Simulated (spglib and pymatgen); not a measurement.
Space group R-3m, hexagonal axes (No. 166); a = 7.412 Å, b = 7.412 Å, c = 16.743 Å, α = 90.00°, β = 90.00°, γ = 120.00°

| atom | site | symmetry | x | y | z |
|---|---|---|---|---|---|
| Na | 3a | -3m | 0.0000 | 0.0000 | 0.0000 |
| Fe | 9d | .2/m | 0.5000 | 0.5000 | 0.5000 |
| H | 18h | .m | 0.1963 | 0.3925 | 0.1096 |
| S | 6c | 3m | 0.0000 | 0.0000 | 0.3128 |
| O | 18h | .m | 0.1252 | 0.2503 | 0.1319 |
| O | 18h | .m | 0.2196 | 0.1098 | 0.2831 |
| O | 6c | 3m | 0.0000 | 0.0000 | 0.4011 |

Primitive lattice vectors (Å):
```
 3.7058   2.1396   5.5811
-3.7058   2.1396   5.5811
 0.0000  -4.2791   5.5811
```

Q: Give the reciprocal lattice vectors (with 2π) and the volume of the Brillouin zone.

A: rows in 1/Å:
```
 0.8477   0.4894   0.3753
-0.8477   0.4894   0.3753
 0.0000  -0.9789   0.3753
```

Zone volume 0.9342 Å⁻³.

Q: Reduce the Γ-centred 4×4×4 Monkhorst–Pack mesh by symmetry and time reversal: how many points are left?

A: 13 of 64.

Structure: Materials Project mp-604429, relaxed with DFT. (spglib and pymatgen; tolerance 0.01 Å.)
